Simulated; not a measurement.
Molecule: C3H7Se, net charge 0, doublet state. It need not be the lowest isomer of its formula. 
Geometry from a B3LYP-D3(BJ)/def2-TZVP optimisation:
```xyz
11

C      1.4367     0.5765    -0.8404
Se     0.4752    -0.4373     0.3769
C     -1.2052     0.5964     0.3566
C     -1.9765     0.4736    -0.9463
H      1.1293     1.5857    -1.0700
H      2.4212     0.2289    -1.1113
H     -0.9364     1.6288     0.5775
H     -1.7735     0.2087     1.2015
H     -2.2539    -0.5624    -1.1428
H     -1.3826     0.8271    -1.7894
H     -2.8914     1.0709    -0.9010
```
Charge 0, spin multiplicity 2.

Wanted: atomisation energy (electronic, to ground-state atoms), in eV. Valence correlation only, unless marked. UHF or UKS for open shells. Spin-orbit coupling is left out. Frozen are the shells of the preceding noble gas and the d and f shells that filled before the atom's block. Non-relativistic. The coupled-cluster limit lacks core correlation, which all-electron functionals hold. Basis-set limits of correlation are two-point, X^-3; Hartree-Fock from the larger set. [CCSD(T)-MP2]/basis is that difference in the basis named.

| level | program | atomisation energy (eV) |
|---|---|---|
| HF/6-31G* | unnamed code | 30.17 |
| PBE-D4/def2-TZVPD | unnamed code + dftd4 | 41.81 |

Q: Estimate the value at RI-MP2/CBS(cc-pVTZ,cc-pVQZ)+[CCSD(T)-MP2]/cc-pVTZ as computed with an electronic-structure code.

A: 40.83 eV
